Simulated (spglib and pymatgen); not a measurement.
# Ni$_{8}$Bi$_{8}$S in P2₁2₁2

Space group P2₁2₁2 (No. 18); a = 10.3376 Å, b = 17.9903 Å, c = 4.1763 Å, α = β = γ = 90.00°

```tsv
atom	site	symmetry	x	y	z
Ni	4c	1	0.1833	0.0314	0.4996
Ni	4c	1	0.0888	0.0952	0.0010
Ni	4c	1	0.3293	0.4482	0.0006
Ni	4c	1	0.4427	0.3958	0.5006
Bi	4c	1	0.1652	0.1804	0.4955
Bi	4c	1	0.1838	0.4037	0.5042
Bi	4c	1	0.3412	0.0610	0.0038
Bi	4c	1	0.1017	0.8041	0.0039
S	2a	..2	0.0000	0.0000	0.7488
```

Expand the sites to the full conventional cell.

34 atoms, in fractional coordinates:

```json
[
 {"atom": "Ni", "x": "0.1833", "y": "0.0314", "z": "0.4996"},
 {"atom": "Ni", "x": "0.3167", "y": "0.5314", "z": "0.5004"},
 {"atom": "Ni", "x": "0.6833", "y": "0.4686", "z": "0.5004"},
 {"atom": "Ni", "x": "0.8167", "y": "0.9686", "z": "0.4996"},
 {"atom": "Ni", "x": "0.0888", "y": "0.0952", "z": "0.0010"},
 {"atom": "Ni", "x": "0.4112", "y": "0.5952", "z": "0.9990"},
 {"atom": "Ni", "x": "0.5888", "y": "0.4048", "z": "0.9990"},
 {"atom": "Ni", "x": "0.9112", "y": "0.9048", "z": "0.0010"},
 {"atom": "Ni", "x": "0.1707", "y": "0.9482", "z": "0.9994"},
 {"atom": "Ni", "x": "0.3293", "y": "0.4482", "z": "0.0006"},
 {"atom": "Ni", "x": "0.6707", "y": "0.5518", "z": "0.0006"},
 {"atom": "Ni", "x": "0.8293", "y": "0.0518", "z": "0.9994"},
 {"atom": "Ni", "x": "0.0573", "y": "0.8958", "z": "0.4994"},
 {"atom": "Ni", "x": "0.4427", "y": "0.3958", "z": "0.5006"},
 {"atom": "Ni", "x": "0.5573", "y": "0.6042", "z": "0.5006"},
 {"atom": "Ni", "x": "0.9427", "y": "0.1042", "z": "0.4994"},
 {"atom": "Bi", "x": "0.1652", "y": "0.1804", "z": "0.4955"},
 {"atom": "Bi", "x": "0.3348", "y": "0.6804", "z": "0.5045"},
 {"atom": "Bi", "x": "0.6652", "y": "0.3196", "z": "0.5045"},
 {"atom": "Bi", "x": "0.8348", "y": "0.8196", "z": "0.4955"},
 {"atom": "Bi", "x": "0.1838", "y": "0.4037", "z": "0.5042"},
 {"atom": "Bi", "x": "0.3162", "y": "0.9037", "z": "0.4958"},
 {"atom": "Bi", "x": "0.6838", "y": "0.0963", "z": "0.4958"},
 {"atom": "Bi", "x": "0.8162", "y": "0.5963", "z": "0.5042"},
 {"atom": "Bi", "x": "0.1588", "y": "0.5610", "z": "0.9962"},
 {"atom": "Bi", "x": "0.3412", "y": "0.0610", "z": "0.0038"},
 {"atom": "Bi", "x": "0.6588", "y": "0.9390", "z": "0.0038"},
 {"atom": "Bi", "x": "0.8412", "y": "0.4390", "z": "0.9962"},
 {"atom": "Bi", "x": "0.1017", "y": "0.8041", "z": "0.0039"},
 {"atom": "Bi", "x": "0.3983", "y": "0.3041", "z": "0.9961"},
 {"atom": "Bi", "x": "0.6017", "y": "0.6959", "z": "0.9961"},
 {"atom": "Bi", "x": "0.8983", "y": "0.1959", "z": "0.0039"},
 {"atom": "S", "x": "0.0000", "y": "0.0000", "z": "0.7488"},
 {"atom": "S", "x": "0.5000", "y": "0.5000", "z": "0.2512"}
]
```

The structure is the DFT-relaxed one (GGA, GGA+U or r2SCAN) of Materials Project entry mp-1220141. (spglib and pymatgen; tolerance 0.01 Å.)
